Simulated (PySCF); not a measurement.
Gas-phase reaction: InCl2 + InH2Cl + Cl → 2 InHCl2

Energies from PySCF, thermal terms from the rigid-rotor harmonic-oscillator model, ideal gas at 1 bar. † marks an energy on the PBE0/def2-TZVP geometry and frequencies. CCSD(T) freezes the core. Open shells (unrestricted): InCl2 (multiplicity 2), Cl (multiplicity 2, electronic degeneracy 6); the rest are closed-shell singlets. Spin-orbit splitting is ignored; it lowers the true energy and changes the entropy of Cl. In: scalar-relativistic def2 core potential, no spin-orbit coupling. InCl2, InH2Cl, InHCl2: computed as isolated molecules; such fragments, hydroxides, amides, oligomers or adducts are transient or little studied in the gas. CCSD(T) isn't extrapolated to the basis-set limit; its ΔH°(298 K) is -353.2 kJ in def2-SVP and -371.0 kJ in def2-TZVPP. The harmonic model lacks anharmonicity and excited electronic states, which grow with temperature; levels with a mode under 35 cm⁻¹ are left out. Soft modes under 120 cm⁻¹ make the harmonic entropy rough for InCl2, InHCl2.

ΔH° and ΔS° at 298 K: CCSD(T)/def2-SVP† -353 kJ, -132 J/K; CCSD(T)/def2-TZVPP† -371 kJ, -132 J/K; M06-2X/def2-TZVP† -378 kJ, -132 J/K; PBE/def2-TZVP† -365 kJ, -132 J/K; r2SCAN/def2-TZVP† -372 kJ, -132 J/K.

Task: With the heat capacities included, give log10 K (1 bar) at 500, 1200, 1400, 1600, 2000 K from CCSD(T)/def2-SVP†, CCSD(T)/def2-TZVPP†, M06-2X/def2-TZVP†, PBE/def2-TZVP†, r2SCAN/def2-TZVP†.

Result: 
```
T (K)  CCSD(T)/def2-SVP†  CCSD(T)/def2-TZVPP†  M06-2X/def2-TZVP†  PBE/def2-TZVP†  r2SCAN/def2-TZVP†
-----  -----------------  -------------------  -----------------  --------------  -----------------
500                 30.0                 31.9               32.6            31.3               32.0
1200                 8.6                  9.4                9.7             9.1                9.4
1400                 6.4                  7.1                7.3             6.9                7.1
1600                 4.8                  5.4                5.6             5.2                5.4
2000                 2.5                  3.0                3.2             2.8                3.0
```
